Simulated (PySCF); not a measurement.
Gas-phase reaction: 2 GeSe + SeF6 + 3 O2 = 2 GeF3 + 3 SeO2

Computed with PySCF and rigid-rotor harmonic-oscillator thermochemistry at 1 bar. † marks an energy on the PBE0/def2-TZVP geometry and frequencies; other levels use their own. 6-31G* has spherical d functions here. Open shells (unrestricted): O2 (multiplicity 3), GeF3 (multiplicity 2); the rest are closed-shell singlets. Ge, Se: all electrons, no relativistic terms. GeF3: computed as isolated molecules; such fragments, hydroxides, amides, oligomers or adducts are transient or little studied in the gas. The harmonic model lacks anharmonicity and excited electronic states, which grow with temperature; levels with a mode under 35 cm⁻¹ are left out.

ΔH° and ΔS° at 298 K: BLYP/def2-TZVP† -922 kJ, -38 J/K; HF/6-31G* -425 kJ, -43 J/K; PBE/def2-SVP -755 kJ, -36 J/K; PBE0/def2-SVP† -647 kJ, -38 J/K; r2SCAN/def2-TZVP† -855 kJ, -38 J/K.

Task: With the heat capacities included, give log10 K (1 bar) at 600, 1000, 1400, 2000, 2500 K from BLYP/def2-TZVP†, HF/6-31G*, PBE/def2-SVP, PBE0/def2-SVP†, r2SCAN/def2-TZVP†.

Result: 
```tsv
T (K)	BLYP/def2-TZVP†	HF/6-31G*	PBE/def2-SVP	PBE0/def2-SVP†	r2SCAN/def2-TZVP†
600	78.3	34.7	63.8	54.3	72.4
1000	46.1	19.8	37.4	31.7	42.6
1400	32.3	13.4	26.2	22.0	29.8
2000	21.9	8.6	17.7	14.7	20.2
2500	17.1	6.4	13.7	11.3	15.7
```
